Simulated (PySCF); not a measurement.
Gas-phase reaction: WF4NH + 2 F + H2 = WF6 + NH3

Energies from PySCF, thermal terms from the rigid-rotor harmonic-oscillator model, ideal gas at 1 bar. † marks an energy on the PBE0/def2-TZVP geometry and frequencies; other levels use their own. Open shells (unrestricted): F (multiplicity 2, electronic degeneracy 6); the rest are closed-shell singlets. Spin-orbit splitting is ignored; it lowers the true energy and changes the entropy of F. W: scalar-relativistic def2 core potential, no spin-orbit coupling. WF4NH: computed as isolated molecules; such fragments, hydroxides, amides, oligomers or adducts are transient or little studied in the gas. The harmonic model lacks anharmonicity and excited electronic states, which grow with temperature; levels with a mode under 35 cm⁻¹ are left out. Soft modes under 120 cm⁻¹ make the harmonic entropy rough for WF4NH.

ΔH° and ΔS° at 298 K: BLYP/def2-TZVP† -826 kJ, -253 J/K; HF/def2-TZVP† -537 kJ, -253 J/K; M06-2X/def2-TZVP† -783 kJ, -253 J/K; PBE0/def2-QZVP† -815 kJ, -253 J/K; PBE0/def2-TZVP -803 kJ, -253 J/K; ωB97X-V/def2-TZVP† -819 kJ, -253 J/K.

With the heat capacities included, give log10 K (1 bar) at 600, 800, 1200, 1400, 2500 K from BLYP/def2-TZVP†, HF/def2-TZVP†, M06-2X/def2-TZVP†, PBE0/def2-QZVP†, PBE0/def2-TZVP, ωB97X-V/def2-TZVP†.


```tsv
T (K)	BLYP/def2-TZVP†	HF/def2-TZVP†	M06-2X/def2-TZVP†	PBE0/def2-QZVP†	PBE0/def2-TZVP	ωB97X-V/def2-TZVP†
600	58.4	33.3	54.7	57.5	56.4	57.8
800	40.3	21.4	37.5	39.6	38.8	39.8
1200	22.0	9.5	20.2	21.6	21.0	21.7
1400	16.8	6.1	15.2	16.4	16.0	16.5
2500	3.0	-3.0	2.1	2.8	2.5	2.9
```
